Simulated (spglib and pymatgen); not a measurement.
## YbNdS₃ in Cmcm

Space group Cmcm (No. 63); a = 3.9764 Å, b = 13.8317 Å, c = 8.9033 Å, α = β = γ = 90.00°

```
atom  site  symmetry       x       y       z
----  ----  --------  ------  ------  ------
Yb      4a     2/m..  0.0000  0.0000  0.0000
Nd      4c       m2m  0.0000  0.7468  0.2500
S       8f       m..  0.0000  0.3605  0.0855
S       4c       m2m  0.0000  0.1077  0.2500
```

### Question
Decompose the zone-centre vibrations into irreducible representations and say which are IR or Raman active.

### Answer
Point group mmm, 10 atoms in the primitive cell, 30 modes. Γ = 4Ag + 3B1g + B2g + 4B3g + 2Au + 6B1u + 6B2u + 4B3u. Acoustic: B1u + B2u + B3u. IR active: 5B1u + 5B2u + 3B3u. Raman active: 4Ag + 3B1g + B2g + 4B3g. Silent: 2Au. (Labels as in phonopy's character tables, standard setting.)

The structure is the DFT-relaxed one (GGA, GGA+U or r2SCAN) of Materials Project entry mp-560374. (spglib and pymatgen; tolerance 0.01 Å.)
